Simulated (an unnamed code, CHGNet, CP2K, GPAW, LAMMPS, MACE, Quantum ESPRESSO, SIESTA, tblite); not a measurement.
# Liquid 68SiO2-16Al2O3-8K2O-8MgO (mol %) at 2500 K (81 atoms) in GPAW, part 2 of 2

Wanted: GPAW inputs and outputs for liquid 68SiO2-16Al2O3-8K2O-8MgO (mol %) at 2500 K (81 atoms), checked against a plane-wave reference.

Program: GPAW 26.7.0; the method stands at each step. Banners, paths, timers and routine set-up lines are dropped from the logs unmarked, and long logs keep their key lines alone; longer cuts are marked.

So far. Step 3 (RPBE, LCAO dzp, h 0.18 Å): Against the first run (14 %), the force difference from the reference is 16 %; the model has changed, so this is no error of the program alone. Step 4 (PBE, LCAO sz(dzp), h 0.18 Å): Against the first run (14 %), the force difference from the reference is 39 %, with 348 basis functions against 1089: the smaller basis costs accuracy.

## (5) PBE, LCAO dzp, h 0.18 Å, other mixer settings

Method: Kohn-Sham DFT, PBE, PAW, atomic orbitals (dzp).

run.py

```python
import numpy as np
from ase.io import read
from gpaw import GPAW, FermiDirac, Mixer
from ase.parallel import parprint as print

atoms = read("structure.xyz")
atoms.calc = GPAW(
    mode="lcao",
    basis="dzp",
    h=0.18,
    xc="PBE",
    kpts={"size": (1, 1, 1), "gamma": True},
    occupations=FermiDirac(0.05),
    mixer=Mixer(0.1, 5, 50),
    maxiter=200,
    symmetry={"point_group": False},
    txt="gpaw.txt",
)
energy = atoms.get_potential_energy(force_consistent=True)
forces = atoms.get_forces()
print(f"energy {energy:.6f} eV")
print("forces (eV/A)")
for i, (a, f) in enumerate(zip(atoms, forces)):
    print(f"{i:4d} {a.symbol:2s} {f[0]:10.5f} {f[1]:10.5f} {f[2]:10.5f}")
print(f"Fermi level {atoms.calc.get_fermi_level():.4f} eV")
for k in range(len(atoms.calc.get_ibz_k_points())):
    for s in range(atoms.calc.get_number_of_spins()):
        e = atoms.calc.get_eigenvalues(kpt=k, spin=s)
        n = np.searchsorted(e, atoms.calc.get_fermi_level())
        print(f"k {k} spin {s} levels about the Fermi level:", np.round(e[max(n - 6, 0):n], 4).tolist(), "|", np.round(e[n:n + 6], 4).tolist())
```

structure.xyz

```xyz
81
Lattice="10.24123 0.00000 0.00000 0.00000 10.24123 0.00000 0.00000 0.00000 10.24123" Properties=species:S:1:pos:R:3 pbc="T T T"
[... 81 atom lines left out: the same atoms as in the first run ...]
```

On the command line:

```console
$ OMP_NUM_THREADS=1 mpirun -np 2 gpaw python run.py > output.txt
```

Log:

```text
energy -519.959485 eV
forces (eV/A)
   0 Si    4.08000   -0.49467    0.12286
   1 Si    0.46392   -5.88938    5.44018
   2 Si   -4.38443    0.42269    4.23447
   3 Si   -3.33574   -0.56048   -1.07556
   4 Si   -0.77571    3.24291   -8.19861
   5 Si    6.79140   -5.61205    4.97792
   6 Si   -1.26859   -3.18672   -3.39864
   7 Si   -5.92565   -2.85229    4.47382
   8 Si    8.19167  -13.12313   -8.60107
   9 Si   -9.14405    2.52057   -1.90507
  10 Si    0.45963   -5.42549    5.76135
  11 Si   -2.20372   -1.29447    3.92676
  12 Si   -1.12861   -0.64319    2.57454
  13 Si    1.43020    2.22097   -2.22523
  14 Si  -14.13874   -4.45497    9.27289
  15 Si    3.48954    6.50923   -8.20709
  16 Si   -0.19937    0.34912    6.37079
  17 Al   -1.52340    1.70919    2.49662
  18 Al    0.98094   -4.59019    3.75659
  19 Al   -3.20157   -6.02742    3.37184
  20 Al   -0.28517    0.08182    5.71858
  21 Al    1.63091    3.12553    0.57089
  22 Al   -2.38329   -0.30785   -3.38480
  23 Al   -0.56201    3.75937   -2.46743
[...]
73 O     2.88889    2.57493   -1.31258
  74 O     1.65780   -0.50777    0.83920
  75 O    -4.45726    0.02121   -3.22825
  76 O     2.72748    1.37242   -0.23338
  77 O     0.03371   -0.58415   -4.82961
  78 O    -4.86943   -2.80502   -1.70674
  79 O    -1.21016    1.02194   -0.19632
  80 O    -4.87270   -6.69357    5.04824
Fermi level 4.9692 eV
k 0 spin 0 levels about the Fermi level: [3.054, 3.2352, 3.3973, 3.5871, 3.8809, 4.264] | [5.6745, 6.8562, 6.9928, 7.1797, 7.3965, 7.7372]
```

gpaw.txt:

```text
Input parameters:
  mode=LCAO(),
  basis={'default': 'dzp'},
  h=0.18,
  kpts=MonkhorstPack(size=(1, 1, 1), gamma=True),
  maxiter=200,
  mixer=Pulay(name='pulay', nmaxold=5, beta=0.1, weight=50, sigma=0.015, g_ss=None),
  occupations=Occupations(name='fermi-dirac', width=0.05, fixmagmom=False),
  symmetry=Symmetry(point_group=False),
  xc=XC(name='PBE')
Unit cell  # Å
[... lines left out ...]
  Fermi-Dirac:
[... lines left out ...]
convergence criteria:
- Maximum [total energy] change in last 3 cyles: 0.0005 eV / valence electron
[... lines left out ...]
Converged in 14 steps
[... lines left out ...]
  Coulomb:        -670.882578
  Zero:              9.181520
  External:          0.000000
  Xc:             -659.260671
  Entropy:          -0.000002
  Spinorbit:         0.000000
  ----------------------------
  Free energy:    -519.959485
  Extrapolated:   -519.959484
dipole moment: (55.989808, 19.769740, 83.666169)  # |e|*Ang
Fermi level: 4.969
Eigenvalues  # (at kpt = [0.000, 0.000, 0.000])
| band index |      eig [eV] | occ [0-2] |
|------------|---------------|-----------|
|          0 |       -71.996 |     2.000 |
|        ... |               |           |
|        216 |         2.753 |     2.000 |
|        217 |         2.909 |     2.000 |
[...]
|        231 |         8.056 |     0.000 |
|        ... |               |           |
|        272 |        11.576 |     0.000 |
Gap: 1.410 eV
Transition (v -> c):
  (s=0, k=0, n=223, [0.00, 0.00, 0.00]) -> (s=0, k=0, n=224, [0.00, 0.00, 0.00])
No difference between direct/indirect transitions
```

Against the reference:

```yaml
r_m_s_force_component: 3.839 eV/Å
r_m_s_difference_of_force_components: 488.2 meV/Å
longest_difference_of_force_vectors: 2161 meV/Å
force_difference_over_r_m_s_force: 14.08 %
slope_of_forces_against_the_reference_s: 1.103
correlation_of_force_components: 0.9962
spacing_of_highest_filled_and_lowest_empty_level: 1.411 eV
gap_difference: -0.1784 eV
energy_less_the_same_level_run_s: 0 meV/atom
r_m_s_force_difference_from_the_same_level_run: 0.891 meV/Å
```

Against the first run (14 %), the force difference from the reference is 14 % (14 SCF steps against 10): another solver or mixer reaches the same state.

The forces add up to 0.54 eV/Å instead of zero, usually a sign of too coarse a grid.

## (6) Side by side

Differences are against the plane-wave reference, forces as r.m.s. over components; share is that over the reference's r.m.s. force, slope the least-squares factor from reference forces to these. Total energies of different programs have different zeros and aren't compared.

| run | Δ force, r.m.s. (meV/Å) | share (%) | slope | Δ gap (eV) | cores |
| --- | --- | --- | --- | --- | --- |
| reference | - | - | - | - | 8 |
| GPAW PBE, LCAO dzp, h 0.18 Å | 488 | 14.1 | 1.103 | -0.177 | 1 |
| GPAW RPBE, LCAO dzp, h 0.18 Å | 559 | 16.1 | 1.119 | -0.0802 | 1 |
| GPAW PBE, LCAO sz(dzp), h 0.18 Å (coarse) | 1338 | 38.6 | 1.186 | -0.756 | 1 |
| GPAW PBE, LCAO dzp, h 0.18 Å, other mixer settings | 488 | 14.1 | 1.103 | -0.178 | 2 |

Rows marked coarse were listed beforehand as settings not expected to be converged; some can still land near the reference.

Within one program, basis, potentials and functional, energies share a zero. Each run against its twin at the usual cutoff or grid and solver:

| run | twin | Δ energy (meV/atom) | Δ force, r.m.s. (meV/Å) |
| --- | --- | --- | --- |
| GPAW PBE, LCAO dzp, h 0.18 Å, other mixer settings | LCAO dzp, h 0.18 Å | 0 | 0.891 |

## (7) Results

* nearest in forces: a tie at 14 % of 2 runs: GPAW PBE, LCAO dzp, h 0.18 Å; GPAW PBE, LCAO dzp, h 0.18 Å, other mixer settings

The PBE runs in local orbitals, coarse settings apart, differ by 14 % in each run; basis, grid and potentials can all enter. Rows with another functional or a dispersion term differ by 16 % (GPAW RPBE, LCAO dzp, h 0.18 Å), which mixes the change of model with differences of basis and potentials. Runs with settings chosen to be coarse differ by 39 % (GPAW PBE, LCAO sz(dzp), h 0.18 Å), their programs' other errors included. GPAW PBE, LCAO sz(dzp), h 0.18 Å stiffens the forces by a factor of 1.19 while following their directions (correlation 0.962); the slopes of the 4 GPAW runs lie between 1.10 and 1.19. At the same functional, gaps differ from the reference's 1.59 eV by between -0.76 and -0.18 eV. The frame stands for 2500 K, but pressures are static and levels are smeared at 580 K. The network of bonds at the start is that of the classical potential that made the cell, and needn't be the one that DFT or experiment would give. The reference's stress is far from hydrostatic: its diagonal is 13.6, 4.6, 9.5 GPa, compression counted positive. The electronic-structure runs sample only Γ, in a cell whose shortest periodic width is 10 Å.

[Also dropped from logs without a mark: logging warnings of Python, and SIESTA's first energy breakdown and zero terms.]

[Logs are printed without paths, hosts, clocks, repeated set-up lines and the standing remarks that a program may print on its own settings, such as how far it seeks lower states.]

[Hosts, paths, dates, database ids (printed as entryN), source tags and the programs' standing remarks are cut or masked in the printed files.]

[This study's Quantum ESPRESSO runs used version 7.5.]
